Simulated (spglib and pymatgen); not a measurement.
```
CELL_PARAMETERS angstrom
      1.95904    -5.18130     0.00000
      1.95904     5.18130     0.00000
      0.00000     0.00000     3.97296
ATOMIC_POSITIONS crystal
  K  0.36091 0.63909 0.23944
  K  0.63909 0.36091 0.73944
  H  0.03190 0.96810 0.09634
  H  0.96810 0.03190 0.59634
  O  0.10279 0.89721 0.25881
  O  0.89721 0.10279 0.75881
```

Question: Give the reciprocal lattice vectors (with 2π) and the volume of the Brillouin zone.

Answer: rows in 1/Å:
```
 1.6036  -0.6063   0.0000
 1.6036   0.6063   0.0000
 0.0000   0.0000   1.5815
```

Zone volume 3.075 Å⁻³.

Question: How many irreducible k-points remain of a Γ-centred 10×10×8 mesh, with time reversal?

Answer: 155 of 800.

The structure is the DFT-relaxed one (GGA, GGA+U or r2SCAN) of Materials Project entry mp-626785. (spglib and pymatgen; tolerance 0.01 Å.)
